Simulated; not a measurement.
A short convergence ladder for Cs₂O₂ (Imm2, 4 atoms in the cell)

```
Cs2O2
1.0
   -2.15602     3.20259     3.75994
    2.15602    -3.20259     3.75994
    2.15602     3.20259    -3.75994
Cs O
2 2
Direct
  0.26021   0.26021   0.00000
  0.74644   0.74644   0.00000
  0.61720   0.00000   0.61720
  0.38280   0.00000   0.38280
```

Base method: PBEsol, default PAW files made with PBE (plane waves).

Base settings: basis.ecutwfc = 420 eV; kpoints.mp_grid.grid = 7 7 7; hamiltonian.xc = pbesol; hamiltonian.pseudopotentials = {kind: paw} (the program's default PAW files); scf.occupations.method = fixed.

**The width of Fermi-Dirac smearing**

In this ladder: scf.occupations.method = fermi_dirac.

The mesh stays at the base's, so the ladder's end is converged at best in this setting alone.

Only quantities that move along the ladder and can be compared are tabulated.

| scf.occupations.width | free energy less the last step's (meV/atom) | pressure (GPa) | largest difference of a force vector from the last step's (eV/Å) |
|---|---|---|---|
| 1 eV | -360.67 | 2.21 | 0.244 |
| 0.5 eV | -36.40 | -0.30 | 0.234 |
| 0.2 eV | -0.22 | -0.86 | 0.005 |
| 0.1 eV | 0.00 | -0.87 | 0.000 |
| 0.02 eV | 0.00 | -0.87 | 0.000 |

Widest scf.occupations.width that holds the pressure within 0.05 GPa of the last step, with all finer ones: 0.2 eV; the step before is off by 0.57 GPa.

Widest scf.occupations.width that holds the forces within 0.02 eV/Å of the last step, with all finer ones: 0.2 eV; the step before is off by 0.23 eV/Å.

Widest scf.occupations.width that holds the free energy within 1 meV/atom of the last step, with all finer ones: 0.2 eV; the step before is off by 36 meV/atom.

On the base run: the starting cell comes from a database of computed structures (which also holds hypothetical and non-ambient phases and stackings), without a prior relaxation at this level. Its lattice was rescaled by up to half a per cent. One atom was moved a little off its site on purpose. The program's pressure includes its estimate of the finite-basis (Pulay) stress.

Keys are those of the program.
